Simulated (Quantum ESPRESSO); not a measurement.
## Rb₂NaGaF₆: field gradients at the nuclei

```xyz
10
Lattice="0.0000 4.2845 4.2845 4.2845 0.0000 4.2845 4.2845 4.2845 0.0000" Properties=species:S:1:pos:R:3 pbc="T T T"
Rb     6.4268     6.4268     6.4268
Rb     2.1423     2.1423     2.1423
Na     4.2845     4.2845     4.2845
Ga     0.0000     0.0000     0.0000
F      1.9386     4.2845     4.2845
F      6.6305     4.2845     4.2845
F      4.2845     1.9386     4.2845
F      4.2845     6.6305     4.2845
F      4.2845     4.2845     1.9386
F      4.2845     4.2845     6.6305
```
Geometry: a computed entry of the Materials Project; it was not checked against measured cells. It is Rb2NaGaF6 in Fm-3m; whether this form has been observed was not checked. Stability against distortions was not tested.

Principal values are ordered |Vxx| ≤ |Vyy| ≤ |Vzz|, η = (Vxx − Vyy)/Vzz, and C_Q = eQVzz/h is given by its size. Cores are frozen. Against all-electron runs on small test molecules, this scheme's |Vzz| missed by −6 to +4 % (−29 % in KF) on F. The structure is static (0 K, no zero-point motion).

Quadrupole moments taken as inputs (sizes, barn, from the tables of PySCF and pymatgen): ⁸⁵Rb 0.276, ²³Na 0.104, ⁶⁹Ga 0.171.

What do the calculations give at each independent site (field gradients by a PBE PAW density (pw.x of a modified build of Quantum ESPRESSO, JTH datasets) with the all-electron reconstruction of Petrilli and co-workers, 30 Ha, k-mesh 5×5×5 through Γ)?


```
site                         site symmetry  Vzz (10²¹ V/m²)   η_Q  ∣C_Q∣ (MHz)
---------------------------  -------------  ---------------  ----  -----------
Rb (atoms 1, 2)                       -43m                0     –     0 (⁸⁵Rb)
Na (atom 3)                           m-3m                0     –     0 (²³Na)
Ga (atom 4)                           m-3m                0     –     0 (⁶⁹Ga)
F (atoms 5, 6, 7, 8, 9, 10)            4mm             9.53  0.00            –
```
